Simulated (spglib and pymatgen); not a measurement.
Space group R-3m, hexagonal axes (No. 166); a = 4.201 Å, b = 4.201 Å, c = 23.806 Å, α = 90.00°, β = 90.00°, γ = 120.00°

```tsv
atom	site	symmetry	x	y	z
Rb	3a	-3m	0.0000	0.0000	0.0000
Ho	3b	-3m	0.0000	0.0000	0.5000
Se	6c	3m	0.0000	0.0000	0.2316
```

In the conventional cell, repeated periodically, the Rb atom at (0.0000, 0.0000, 0.0000) of the first cell is removed; no atom relaxes.

Which space group has the crystal after this change?

Trigonal, point group -3m (order 12, from 12), Pearson symbol hP11. Geometry alone; nothing is said of energy. Sites in one of the equivalent settings:

Space group P-3m1 (No. 164); a = 4.201 Å, b = 4.201 Å, c = 23.806 Å, α = 90.00°, β = 90.00°, γ = 120.00°

```
atom  site  symmetry       x       y       z
----  ----  --------  ------  ------  ------
Ho      2d       3m.  0.3333  0.6667  0.1667
Se      2d       3m.  0.6667  0.3333  0.1017
Se      2c       3m.  0.0000  0.0000  0.2316
Rb      2d       3m.  0.6667  0.3333  0.3333
Ho      1b      -3m.  0.0000  0.0000  0.5000
Se      2d       3m.  0.3333  0.6667  0.4351
```

Coordinates from mp-10783 of the Materials Project (computed, not measured). Worked out with spglib and pymatgen to 0.01 Å.
